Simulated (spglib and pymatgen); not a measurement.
Sc2Re3Si4 in P4₁2₁2

Space group P4₁2₁2 (No. 92); a = b = 6.603 Å, c = 12.416 Å, α = β = γ = 90.00°

```
atom  site  symmetry       x       y       z
----  ----  --------  ------  ------  ------
Sc      8b         1  0.0078  0.6579  0.0312
Si      8b         1  0.2223  0.4740  0.1881
Si      8b         1  0.1201  0.1954  0.3189
Re      4a       ..2  0.3320  0.3320  0.0000
Re      8b         1  0.3141  0.4807  0.3827
```

Problem. Do the factor-group analysis of the Γ-point phonons.

Solution. Point group 422, 36 atoms in the primitive cell, 108 modes. Γ = 13A1 + 14A2 + 14B1 + 13B2 + 27E. Acoustic: A2 + E. IR active: 13A2 + 26E. Raman active: 13A1 + 14B1 + 13B2 + 26E. Silent: none. (Labels as in phonopy's character tables, standard setting.)

The structure is the DFT-relaxed one (GGA, GGA+U or r2SCAN) of Materials Project entry mp-16794. (spglib and pymatgen; tolerance 0.01 Å.)
